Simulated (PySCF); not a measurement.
Gas-phase reaction: 2 S + 3 O2 = 2 SO3

Computed with PySCF and rigid-rotor harmonic-oscillator thermochemistry at 1 bar. Table values come from the NASA 1993 polynomials. † marks an energy on the PBE0/def2-TZVP geometry and frequencies. CCSD(T) freezes the core. Open shells (unrestricted): S (multiplicity 3), O2 (multiplicity 3); the rest are closed-shell singlets. Spin-orbit splitting is ignored; it lowers the true energy and changes the entropy of S. CCSD(T) isn't extrapolated to the basis-set limit.

HF/def2-TZVP† gives ΔH°(298 K) = -719.4 kJ.

Problem. What does CCSD(T)/def2-TZVPP† give, and where does the table lie?

Solution. CCSD(T)/def2-TZVPP†: -1238.5 kJ. Table: -1345.5 kJ.
